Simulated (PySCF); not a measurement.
Gas-phase reaction: C3H4 (propyne) + H2 ⇌ C3H6 (propylene)

Energies from PySCF, thermal terms from the rigid-rotor harmonic-oscillator model, ideal gas at 1 bar. Table values come from the NASA 1993 polynomials. † marks an energy on the PBE0/def2-TZVP geometry and frequencies. All species are closed-shell singlets.

ωB97X-V/def2-TZVP† gives ΔH°(298 K) = -180.0 kJ.

Task: What does r2SCAN/def2-TZVP† give, and where does the table lie?

Result: r2SCAN/def2-TZVP†: -175.6 kJ. Table: -164.8 kJ.
